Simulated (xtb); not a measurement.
Relaxation of [Al(Me)2(OH)]+ (reference geometry (rough parent molecule geometry)). Method: GFN2-xTB in xtb.

```bash
xtb start.xyz --gfn 2 --chrg 1 --uhf 1 --ohess vtight --cycles 600 --iterations 500
```

```xyz
11

Al     0.124219     0.358561    -0.076814
C      1.460233    -0.976128     0.579942
H      2.168052    -1.248565    -0.206676
H      1.006011    -1.902524     0.935715
H      2.059455    -0.569658     1.399620
C     -1.818064    -0.023450    -0.352304
H     -2.117255     0.160399    -1.386932
H     -2.438450     0.632175     0.264440
H     -2.095534    -1.050694    -0.111774
O      0.659874     1.877305    -0.423139
H      0.991421     2.742800    -0.621982
```

Output:

```
   -------------------------------------------------
          |                Calculation Setup                |
           -------------------------------------------------

          program call               : xtb start.xyz --gfn 2 --chrg 1 --uhf 1 --ohess vtight --cycles 600 --iterations 500
          coordinate file            : start.xyz


           -------------------------------------------------
          |                 G F N 2 - x T B                 |
           -------------------------------------------------

        Reference                      10.1021/acs.jctc.8b01176
      * Hamiltonian:
        H0-scaling (s, p, d)           1.850000    2.230000    2.230000
        zeta-weighting                 0.500000
      * Dispersion:
        s8                             2.700000
        a1                             0.520000
        a2                             5.000000
        s9                             5.000000
      * Repulsion:
        kExp                           1.500000    1.000000
        rExp                           1.000000
      * Coulomb:
        alpha                          2.000000
        third order                    shell-resolved
        anisotropic                    true
        a3                             3.000000
        a5                             4.000000
        cn-shift                       1.200000
        cn-exp                         4.000000
        max-rad                        5.000000


          ...................................................
          :                      SETUP                      :
          :.................................................:
          :  # basis functions                  29          :
          :  # atomic orbitals                  28          :
          :  # shells                           16          :
          :  # electrons                        23          :
          :  max. iterations                   500          :
          :  Hamiltonian                  GFN2-xTB          :
          :  restarted?                      false          :
          :  GBSA solvation                  false          :
          :  PC potential                    false          :
          :  electronic temp.          300.0000000     K    :
          :  accuracy                    1.0000000          :
          :  -> integral cutoff          0.2500000E+02      :
          :  -> integral neglect         0.1000000E-07      :
          :  -> SCF convergence          0.1000000E-05 Eh   :
          :  -> wf. convergence          0.1000000E-03 e    :
          :  Broyden damping             0.4000000          :
          :  net charge                          1          :
          :  unpaired electrons                  1          :
          ...................................................

 iter      E             dE          RMSdq      gap      omega  full diag
   1    -12.6786545 -0.126787E+02  0.149E+01    4.91       0.0  T
   2    -12.6972095 -0.185549E-01  0.908E+00    4.75       1.0  T
   3    -12.6980946 -0.885133E-03  0.129E+00    4.68       1.0  T
   4    -12.7018311 -0.373650E-02  0.414E-01    4.82       1.0  T
   5    -12.7021104 -0.279325E-03  0.340E-01    4.85       1.0  T
   6    -12.7021118 -0.141395E-05  0.101E-01    4.85       1.0  T
   7    -12.7020829  0.289679E-04  0.611E-02    4.88       1.0  T
   8    -12.7021115 -0.286332E-04  0.387E-02    4.87       1.0  T
   9    -12.7021199 -0.837125E-05  0.127E-02    4.86       2.4  T
  10    -12.7021201 -0.247426E-06  0.116E-02    4.86       2.6  T
  11    -12.7021206 -0.450900E-06  0.669E-04    4.86      45.1  T
  12    -12.7021206  0.127137E-09  0.627E-04    4.86      48.1  T

   *** convergence criteria satisfied after 12 iterations ***

         #    Occupation            Energy/Eh            Energy/eV
      -------------------------------------------------------------
         1        2.0000           -0.8376037             -22.7924
       ...           ...                  ...                  ...
         6        2.0000           -0.6691757             -18.2092
         7        2.0000           -0.6686337             -18.1944
         8        2.0000           -0.6644982             -18.0819
         9        2.0000           -0.6484468             -17.6451
        10        2.0000           -0.6383818             -17.3713
        11        2.0000           -0.6367311             -17.3263
        12        1.0000           -0.5962086             -16.2237 (HOMO)
        13                         -0.4176208             -11.3640 (LUMO)
        14                         -0.3423306              -9.3153
        15                         -0.2637596              -7.1773
        16                         -0.1953162              -5.3148
        17                         -0.1831250              -4.9831
       ...                                ...                  ...
[...]

Topologies differ in total number of bonds
Writing topology from bond orders to xtbtopo.mol

molecular dipole:
                 x           y           z       tot (Debye)
 q only:       -0.008      -0.021       0.005
   full:       -0.007      -0.020       0.005       0.057
molecular quadrupole (traceless):
                xx          xy          yy          xz          yz          zz
 q only:        3.870       0.412       2.448       2.406      -3.238      -6.318
  q+dip:        3.918       0.928       3.525       2.482      -3.887      -7.444
   full:        2.818       0.220       1.655       1.692      -2.261      -4.473

           -------------------------------------------------
          |                Geometry Summary                 |
Molecule has the following symmetry elements: (C2)
It seems to be the C2 point group
           -------------------------------------------------

      molecular mass/u    :       74.0580005
   center of mass at/Å    :        0.1503931       0.4157810      -0.1014225
  moments of inertia/u·Å² :        0.9507394E+02   0.9576783E+02   0.1843376E+03
rotational constants/cm⁻¹ :        0.1773108E+00   0.1760260E+00   0.9144978E-01

 * 8 selected distances

     #   Z          #   Z                                           value/Å
     2   6 C        3   1 H                                       1.0912370
     2   6 C        4   1 H                                       1.0902887
     2   6 C        5   1 H                                       1.0919014
     6   6 C        7   1 H                                       1.0919013
     6   6 C        8   1 H                                       1.0912373
     6   6 C        9   1 H                                       1.0902887
     1  13 Al      10   8 O                                       1.6154562 (max)
    10   8 O       11   1 H                                       0.9514881 (min)

 * 3 distinct bonds (by element types)

   Z      Z             #   av. dist./Å        max./Å        min./Å
   1 H    6 C           6     1.0911424     1.0919014     1.0902887
   1 H    8 O           1     0.9514881     0.9514881     0.9514881
   8 O   13 Al          1     1.6154562     1.6154562     1.6154562

           -------------------------------------------------
          |               Frequency Printout                |
           -------------------------------------------------
 projected vibrational frequencies (cm⁻¹)
eigval :       -0.00    -0.00    -0.00    -0.00     0.00     0.00
eigval :       -9.62    38.99   106.54   127.63   213.22   466.70
eigval :      484.38   535.83   539.54   545.46   577.65   606.95
eigval :      614.54   987.23  1093.69  1167.85  1313.44  1316.92
eigval :     1322.63  1331.11  2944.07  2946.47  2966.01  2970.08
eigval :     2980.08  2980.50  3691.39
 reduced masses (amu)
   1: 13.90   2: 16.38   3: 12.06   4: 14.21   5: 14.89   6: 11.24   7:  1.63   8:  2.73
   9: 15.06  10:  9.91  11: 18.43  12: 10.63  13:  6.52  14:  2.22  15:  2.92  16: 12.88
  17:  3.64  18:  3.78  19:  3.82  20: 20.09  21:  2.69  22:  2.93  23:  1.80  24:  1.79
  25:  1.80  26:  1.74  27:  1.21  28:  1.31  29:  1.98  30:  2.01  31:  1.97  32:  2.04
  33:  1.94
 IR intensities (km·mol⁻¹)
   1:  0.25   2:  7.62   3:  9.39   4:  9.11   5: 11.98   6:  4.27   7:  0.11   8:  0.02
   9:  4.30  10:  0.31  11:  0.46  12:  2.88  13:100.66  14:  1.63  15:166.91  16: 29.57
  17: 61.75  18: 38.81  19: 38.81  20:141.67  21: 65.17  22: 27.81  23:  9.14  24: 39.38
  25: 17.36  26: 16.85  27:198.22  28:  8.00  29:  1.74  30: 19.12  31:  2.30  32:  8.66
  33:165.53
 Raman intensities (Ä⁴*amu⁻¹)
   1:  0.00   2:  0.00   3:  0.00   4:  0.00   5:  0.00   6:  0.00   7:  0.00   8:  0.00
   9:  0.00  10:  0.00  11:  0.00  12:  0.00  13:  0.00  14:  0.00  15:  0.00  16:  0.00
  17:  0.00  18:  0.00  19:  0.00  20:  0.00  21:  0.00  22:  0.00  23:  0.00  24:  0.00
  25:  0.00  26:  0.00  27:  0.00  28:  0.00  29:  0.00  30:  0.00  31:  0.00  32:  0.00
  33:  0.00
 output can be read by thermo (or use thermo option).
 writing <g98.out> molden fake output.
 recommended (thermochemical) frequency scaling factor: 1.0
           -------------------------------------------------
          |             Thermodynamic Functions             |
           -------------------------------------------------

c2  symmetry found (for desy threshold:  0.10E+00) used in thermo
 inverting freq            1   9.6229424721993180

          ...................................................
          :                      SETUP                      :
          :.................................................:
          :  # frequencies                          27      :
          :  # imaginary freq.                       0      :
          :  linear?                             false      :
          :  only rotor calc.                    false      :
          :  symmetry                               c2      :
          :  rotational number                       2      :
          :  scaling factor                  1.0000000      :
          :  rotor cutoff                   50.0000000 cm⁻¹ :
          :  imag. cutoff                  -20.0000000 cm⁻¹ :
          :.................................................:

    mode    ω/cm⁻¹     T·S(HO)/kcal·mol⁻¹    T·S(FR)/kcal·mol⁻¹   T·S(vib)
   ------------------------------------------------------------------------
       1      9.62    -2.41126 (  0.14%)    -1.54060 ( 99.86%)    -1.54179
       2     38.99    -1.58303 ( 27.01%)    -1.12917 ( 72.99%)    -1.25174
       3    106.54    -0.99315 ( 95.37%)    -0.83207 (  4.63%)    -0.98569
       4    127.63    -0.88893 ( 97.70%)    -0.77863 (  2.30%)    -0.88639
       5    213.22    -0.60105 ( 99.70%)    -0.62673 (  0.30%)    -0.60113
   ------------------------------------------------------------------------

   temp. (K)  partition function   enthalpy   heat capacity  entropy
                                   cal/mol     cal/K/mol   cal/K/mol   J/K/mol
 298.15  VIB  0.205E+04             3392.049     18.525     22.468
         ROT  0.495E+05              888.752      2.981     24.462
         INT  0.101E+09             4280.802     21.506     46.930
         TR   0.617E+27             1481.254      4.968     38.805
         TOT                        5762.0558    26.4742    85.7351   358.7158

       T/K    H(0)-H(T)+PV         H(T)/Eh          T*S/Eh         G(T)/Eh
   ------------------------------------------------------------------------
    298.15    0.918242E-02    0.886415E-01    0.407355E-01    0.479060E-01
   ------------------------------------------------------------------------

         :::::::::::::::::::::::::::::::::::::::::::::::::::::
         ::                  THERMODYNAMIC                  ::
         :::::::::::::::::::::::::::::::::::::::::::::::::::::
         :: total free energy         -12.505726925661 Eh   ::
         ::.................................................::
         :: total energy              -12.553632915722 Eh   ::
         :: zero point energy           0.079459102042 Eh   ::
         :: G(RRHO) w/o ZPVE           -0.031553111982 Eh   ::
         :: G(RRHO) contrib.            0.047905990060 Eh   ::
         :::::::::::::::::::::::::::::::::::::::::::::::::::::
imag cut-off (cm-1) :    5.00
 found            1  significant imaginary frequency
 writing imag mode distorted coords to xtbhess.xyz
 for further optimization.

optimized geometry written to: xtbopt.xyz


           -------------------------------------------------
          | TOTAL ENERGY              -12.553632915722 Eh   |
          | TOTAL ENTHALPY            -12.464991393342 Eh   |
          | TOTAL FREE ENERGY         -12.505726925661 Eh   |
          | GRADIENT NORM               0.000025077494 Eh/α |
          | HOMO-LUMO GAP               4.478310696442 eV   |
           -------------------------------------------------
```

Outcome: the intended bonds are there, in a shape that is trigonal planar; very flat minimum (lowest mode 10i cm⁻¹; its symmetry is not resolved). This xTB method has no spin polarisation; the multiplicity only sets the occupations. Bonds are judged by distance (1.2 times the sum of covalent radii, 1.32 for bridging hydrogen, 1.5 where pieces are held stiffly; atoms across a flat four-ring of two O, N, S or halogen bridges, and doubly bridged s-block atoms, are not joined).
